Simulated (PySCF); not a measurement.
Level of theory: PBE-D3(BJ)/def2-TZVP // PBE0-D4/def2-TZVP in PySCF 2.14.0. All species are isolated molecules in the gas phase. One relaxed conformer stands for a flexible species; it need not be the lowest. Excitations are Tamm–Dancoff values on a coarser integration grid. The basis has no diffuse functions, so Rydberg states are missing or too high.

Reference species (SMILES): `C(=C)(C(N)=C)B` (neutral, multiplicity 1).

* **LUMO**: -2.92 eV
* **S1 excitation (TDA)**: 2.64 eV

Changed species: `BC(=C)/C=C/N`.

What does the change do to the LUMO and S1 excitation (TDA)?

the LUMO goes up by 0.34 eV, to -2.58 eV; the S1 excitation (TDA) rises by 0.05 eV, to 2.69 eV.
